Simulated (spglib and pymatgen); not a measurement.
Total pair distribution g(r) of the ideal crystal, all pairs weighted alike, broadened by a Gaussian of σ = 0.08 Å:

(r (Å), g(r)): (1.9, 0.00); (2.0, 0.02); (2.1, 0.54); (2.2, 3.13); (2.3, 4.14); (2.4, 1.27); (2.5, 0.09); (2.6, 0.00); (2.7, 0.00); (2.8, 0.18); (2.9, 1.50); (3.0, 2.61); (3.1, 1.01); (3.2, 0.49); (3.3, 1.31); (3.4, 1.88); (3.5, 0.71); (3.6, 0.52); (3.7, 2.55); (3.8, 3.14); (3.9, 1.24); (4.0, 0.30); (4.1, 0.03); (4.2, 0.00); (4.3, 0.01); (4.4, 0.12); (4.5, 0.37); (4.6, 0.26); (4.7, 0.36); (4.8, 1.32); (4.9, 2.24); (5.0, 1.41); (5.1, 1.49); (5.2, 1.95); (5.3, 0.76); (5.4, 0.77); (5.5, 1.16); (5.6, 1.00); (5.7, 1.28); (5.8, 1.12); (5.9, 1.22); (6.0, 1.47)

Task: Pick the candidate that matches the pair distribution.
A. Nd(CoP3)4, Im-3 (No. 204), a = b = c = 7.8207 Å, α = β = γ = 90.00°
B. LaCo5P3, Cmcm (No. 63), a = 3.6222 Å, b = 11.4912 Å, c = 11.3150 Å, α = β = γ = 90.00°
C. NdPS, Pnma (No. 62), a = 5.5828 Å, b = 5.5168 Å, c = 17.1876 Å, α = β = γ = 90.00°
D. Nd2P3Au, P2₁/c (No. 14), a = 4.1916 Å, b = 7.7705 Å, c = 16.7182 Å, α = γ = 90.00°, β = 104.04°

Result: A, Nd(CoP3)4, Im-3 (No. 204), a = b = c = 7.8207 Å, α = β = γ = 90.00°

Other candidates: NdPS, DFT-relaxed, Materials Project mp-1191667; Nd2P3Au, DFT-relaxed, Materials Project mp-29972; LaCo5P3, DFT-relaxed, Materials Project mp-9552.

Coordinates from mp-1188626 of the Materials Project (computed, not measured). By spglib and pymatgen, symprec 0.01 Å.
